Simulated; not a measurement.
Checking a run of the unnamed code on BeO (P6_3mc, 8 atoms in the cell). The aim is a self-consistent single point with DFT, PBE, plane waves, PAW files.

Cell that was meant: a = 2.7143 Å, b = 2.7143 Å, c = 8.8860 Å, α = 90.00°, β = 90.00°, γ = 120.00°.

Part of the input:

Input for the unnamed code:
```yaml
    - { symbol: O, position: [0.000000, 0.000000, 0.312160] }
    - { symbol: O, position: [0.666667, 0.333333, 0.563290] }
    - { symbol: O, position: [0.333333, 0.666667, 0.063290] }
total_charge: 2.0
kpoints:
  mp_grid: { grid: [11, 11, 3] }
hamiltonian:
```

Output (repeated stretches shortened):

```
   [... lines left out ...]
Symmetry: 12 space group operations
Space group: P63mc (ITA 186), of the structure as read, at distance tolerance 3.8e-5 Å
k-points: 32 of 363 (time reversal used)
Initial density: superposition of atomic densities (chi_scale 0.1, normalization cell, long waves kept (reshape's long-wave potential 0.00 eV rms))
Initial wavefunctions: pseudopotential atomic-orbital guess
Eigensolver: davidson
Functional: x = pbe(κ = 0.804, μ = 0.2195149727645171), c = pbe(β = 0.06672455060314922)
SCF iter   1: F=—  HF=-2668.619854 eV  |F-HF|=—  |Δ(HF+E_count)|=         —  Δρ=2.12e-1  dr2=2.01e1  ethr=3.10e-3  ⟨swp⟩=5.8  Hψ=3639  notcnv=0  defer=16
all-band conjugate gradients solve this SCF's bands
preconditioner: auto → none
SCF iter   2: F=—  HF=-2663.132655 eV  |F-HF|=—  |Δ(HF+E_count)|=    5.49e0  S|Δr|=    0.00e0  Δρ=8.08e-2  dr2=3.68e0  ethr=3.10e-3  ⟨swp⟩=2.7  Hψ=1671  notcnv=0  defer=89
   [... lines left out ...]
SCF iter   6: F=—  HF=-2662.257444 eV  |F-HF|=—  |Δ(HF+E_count)|=   9.01e-5  S|Δr|=    0.00e0  Δρ=9.88e-5  dr2=3.13e-6  ethr=3.65e-7  ⟨swp⟩=2.0  Hψ=1084  notcnv=0  defer=97
SCF iter   7: F=—  HF=-2662.258303 eV  |F-HF|=—  |Δ(HF+E_count)|=   8.59e-4  S|Δr|=    0.00e0  Δρ=1.66e-5  dr2=1.39e-7  ethr=1.04e-8  ⟨swp⟩=2.0  Hψ=1095  notcnv=0  defer=97
SCF iter   8: F=-2662.258303 eV  HF=-2662.258303 eV  |F-HF|=2.80e-9  |Δ(HF+E_count)|=   8.58e-9  S|Δr|=    0.00e0  Δρ=3.99e-6  dr2=7.80e-9  ethr=3.33e-10  ⟨swp⟩=11.5  Hψ=4025  notcnv=0
SCF 1 converged in 8 iterations: F = -2662.258303 eV  dr2 = 7.80e-9
Stability not checked (fill_not_monotonic)
Free energy (F): -2662.258303 eV
Internal energy: -2662.259595 eV  (E = F + TS)
E sigma→0 (E₀):  -2662.258733 eV
Entropy (-TS):   0.001292 eV (0.161 meV/atom)
Fermi energy:    4.110102 eV
--- Forces (eV/Å), atoms counted from 1 ---
  atom   1  Be    -0.00000000    -0.00000000     0.00324656
  atom   2  Be     0.00000000     0.00000000     0.00324656
  atom   3  Be    -0.00000000    -0.00000000    -0.04585132
   [... lines left out ...]
  atom   8  O     -0.00000000    -0.00000000    -0.08527115
--- Stress (GPa, compression-positive) ---
       33.057084      -0.000000      -0.000000
       -0.000000      33.057084      -0.000000
       -0.000000      -0.000000      31.876882
  P = ⅓ Tr σ = 32.6637 GPa (326.637 kbar)
  The stress holds the Pulay correction. Without it, at fixed plane waves, as pw.x and ABINIT print it: P = 32.1330 GPa
```

Task: Is this run sound? If not, what is wrong?

Result: The run is not sound. The fault is an unintended net charge. A charged periodic cell changes the electron count and is neutralised by a uniform background, so energy, forces and pressure belong to another system. To fix it, remove the charge. The run converged in 8 iterations without an error; against the sound input the pressure goes from -2.37 to 32.66 GPa, the largest force goes from 0.218 to 0.128 eV/Å and no clean gap remains on the mesh (levels overlap or are partly filled), against 7.29 eV before.

The sound input it was made from differs as follows (other fixes are possible):
```diff
-total_charge: 2.0
```

With that input, the run converged in 7 iterations: free energy E − TS (on the zero of these files) -2652.8020 eV; top of the valence band (on the code's own zero) 5.58 eV; gap on the k-point mesh 7.29 eV; pressure -2.37 GPa; largest force (vector length) 0.218 eV/Å (DFT, PBE, plane waves, PAW files).

On the sound input: the starting cell was generated: these elements placed on a structure prototype, without a prior relaxation; it need not be a known phase or ordering of this composition. Its lattice was rescaled by a random factor within 2.5 % of one. The unnamed code's pressure includes its estimate of the finite-basis (Pulay) stress. Without the estimate this run gives -2.88 GPa.
